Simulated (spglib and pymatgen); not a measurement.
## YFe$_{3}$ in P6₃/mmc

Space group P6₃/mmc (No. 194); a = 5.1570 Å, b = 5.1570 Å, c = 16.0404 Å, α = 90.00°, β = 90.00°, γ = 120.00°

| atom | site | symmetry | x | y | z |
|---|---|---|---|---|---|
| Y | 4f | 3m. | 0.6667 | 0.3333 | 0.0369 |
| Y | 2d | -6m2 | 0.6667 | 0.3333 | 0.2500 |
| Fe | 12k | .m. | 0.1660 | 0.3321 | 0.1296 |
| Fe | 2c | -6m2 | 0.3333 | 0.6667 | 0.2500 |
| Fe | 2b | -6m2 | 0.0000 | 0.0000 | 0.2500 |
| Fe | 2a | -3m. | 0.0000 | 0.0000 | 0.0000 |

The cell is strained by +2 % along [001]; perpendicular directions and fractional coordinates are kept.

### Question
What space group results, and how do the sites split?

### Answer
Hexagonal, point group 6/mmm (order 24, from 24), Pearson symbol hP24. (No energy is implied.) Sites in one of the equivalent settings:

Space group P6₃/mmc (No. 194); a = 5.157 Å, b = 5.157 Å, c = 16.361 Å, α = 90.00°, β = 90.00°, γ = 120.00°

| atom | site | symmetry | x | y | z |
|---|---|---|---|---|---|
| Y | 4f | 3m. | 0.6667 | 0.3333 | 0.0369 |
| Y | 2d | -6m2 | 0.6667 | 0.3333 | 0.2500 |
| Fe | 12k | .m. | 0.1660 | 0.3321 | 0.1296 |
| Fe | 2c | -6m2 | 0.3333 | 0.6667 | 0.2500 |
| Fe | 2b | -6m2 | 0.0000 | 0.0000 | 0.2500 |
| Fe | 2a | -3m. | 0.0000 | 0.0000 | 0.0000 |

Coordinates from mp-1192321 of the Materials Project (computed, not measured). By spglib and pymatgen, symprec 0.01 Å.
